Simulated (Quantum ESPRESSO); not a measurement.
# Energy and gap at +3 % biaxial strain: 1T-ZnBrI, 1 layer

How the rows were computed: Quantum ESPRESSO 7.5 driven by ASE, PBE, GBRV ultrasoft, ESM (bc1); atomic heights clamped; cell area 13.623 Å² at zero strain.

```tsv
strain (%)	energy (meV a cell)	gap on the mesh (eV)
−3	52.20	2.080
−1.5	13.03	2.143
0	0.00	2.193
+1.5	10.03	2.230
```

One more run was made and is withheld. What are energy and gap at +3 %, and how stiff is the sheet?

**Fit.** About zero, E'' = (13.03 + 10.03 − 2 × 0.00)/1.5² = 10.25 meV per %² and E' = (10.03 − 13.03)/3 = −1.00 meV per %. With E = A K ε², where K = (C11 + C22)/2 + C12 (C11 + C12 for a hexagonal sheet), K = 10.25 × 10/(2 × 13.623) × 16.02 = 60 N/m. The parabola gives E(+3 %) = 0.00 + 3 × (−1.00) + 4.5 × 10.25 = 43.1 meV. Continuing the last slope, the gap is 2 × 2.230 − 2.193 = 2.267 eV.

**Check.** E = 40.2 meV and the gap 2.256 eV. The parabola misses by +2.9 meV, too high, since bonds soften under tension. The gap's line misses by +0.011 eV.

**Limits.** Clamped heights stiffen sheets with several planes. Semilocal gap, no spin-orbit coupling.

The run (Quantum ESPRESSO, whole script of 5 runs, PBE, ZnIBr, k-mesh 12×12×1, cutoff 40 Ry) took 3.1 min on 4 MPI ranks of Arm Neoverse V2, shared host.

[Logs are printed without paths, hosts, clocks, repeated set-up lines and the standing remarks that a program may print on its own settings, such as how far it seeks lower states.]
